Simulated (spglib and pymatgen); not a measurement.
Space group Fm-3m (No. 225); a = b = c = 5.5757 Å, α = β = γ = 90.00°

```tsv
atom	site	symmetry	x	y	z
Tm	4a	m-3m	0.0000	0.0000	0.0000
P	4b	m-3m	0.5000	0.5000	0.5000
```

Which reflections appear in the electron diffraction pattern down [101]?

one of each Friedel pair, out to 0.88 1/Å (kinematic intensities, thin crystal, no double diffraction; above 0.5 % of the strongest):

| hkl | g (1/Å) | d (Å) | I (%) |
|---|---|---|---|
| 1 1 -1 | 0.311 | 3.219 | 17 |
| 1 -1 -1 | 0.311 | 3.219 | 17 |
| 020 | 0.359 | 2.788 | 100 |
| 2 0 -2 | 0.507 | 1.971 | 56 |
| 1 3 -1 | 0.595 | 1.681 | 8.9 |
| 1 -3 -1 | 0.595 | 1.681 | 8.9 |
| 2 2 -2 | 0.621 | 1.610 | 38 |
| 2 -2 -2 | 0.621 | 1.610 | 38 |
| 040 | 0.717 | 1.394 | 28 |
| 3 1 -3 | 0.782 | 1.279 | 6.3 |
| 3 -1 -3 | 0.782 | 1.279 | 6.3 |
| 2 4 -2 | 0.879 | 1.138 | 18 |
| 2 -4 -2 | 0.879 | 1.138 | 18 |

Structure: Materials Project mp-7171, relaxed with DFT. By spglib and pymatgen, symprec 0.01 Å.
